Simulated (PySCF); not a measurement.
Constitutional and geometric isomers with formula C3H4O2. Isolated molecules, 0 K electronic values unless said otherwise. One relaxed conformer stands for each flexible species; it need not be the lowest. Strings in code marks are SMILES.

Calculation: B3LYP-D3(BJ)/def2-TZVP run with PySCF 2.14.0. B3LYP has the VWN-RPA correlation part, as in Gaussian. Delta-SCF ions had no search for a lower state. Excitations are Tamm–Dancoff values on a coarser integration grid. The basis has no diffuse functions, so Rydberg states are missing or too high.

A: `O=C/C=C\O` (O–C–C–C torsion 0°, C–C–O–H torsion 0°)
B: `O=CCC=O` (O–C–C–C torsion -70°, C–C–C–O torsion -126°)
C: `O/C=C1/CO1` (H–O–C–C torsion 0°)
D: `O=C[C@@H]1CO1` (O–C–C–O torsion 155°)
E: `OC1=COC1` (H–O–C–C torsion 0°)
F: `OCC1=CO1`

Task: A design calls for the highest HOMO–LUMO gap in this set. Which member fits?

Result: C (6.60 eV); next is D (5.99 eV).
